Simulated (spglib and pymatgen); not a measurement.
Space group Cmcm (No. 63); a = 4.250 Å, b = 10.871 Å, c = 13.962 Å, α = 90.00°, β = 90.00°, γ = 90.00°

```json
[
 {"atom": "Tb", "site": "8f", "symmetry": "m..", "x": "0.0000", "y": "0.0792", "z": "0.6127"},
 {"atom": "Tb", "site": "4c", "symmetry": "m2m", "x": "0.0000", "y": "0.6461", "z": "0.2500"},
 {"atom": "Ge", "site": "8f", "symmetry": "m..", "x": "0.0000", "y": "0.6180", "z": "0.0406"},
 {"atom": "Ge", "site": "4c", "symmetry": "m2m", "x": "0.0000", "y": "0.3339", "z": "0.2500"},
 {"atom": "Ru", "site": "8f", "symmetry": "m..", "x": "0.0000", "y": "0.2139", "z": "0.0815"}
]
```

Question: Describe the stacking of atomic layers parallel to (010) and the surface mesh of an ideal cut.

Answer: Surface mesh 4.250 Å × 13.962 Å, angle 90.0°, area 59.34 Å². The stacking repeats (up to a lateral shift) every 5.435 Å. Layers (atoms within 0.1 Å grouped), per mesh:

```tsv
layer	height (Å)	atoms	gap to next (Å)
1	0.00	Tb2	0.42
2	0.42	Ge2	0.30
3	0.73	Tb	0.22
4	0.94	Ge	0.52
5	1.46	Ru2	0.79
6	2.25	Ru2	0.52
7	2.77	Ge	0.22
8	2.99	Tb	0.30
9	3.29	Ge2	0.42
10	3.71	Tb2	1.72
```

The structure is the DFT-relaxed one (GGA, GGA+U or r2SCAN) of Materials Project entry mp-1188258. Worked out with spglib and pymatgen to 0.01 Å.
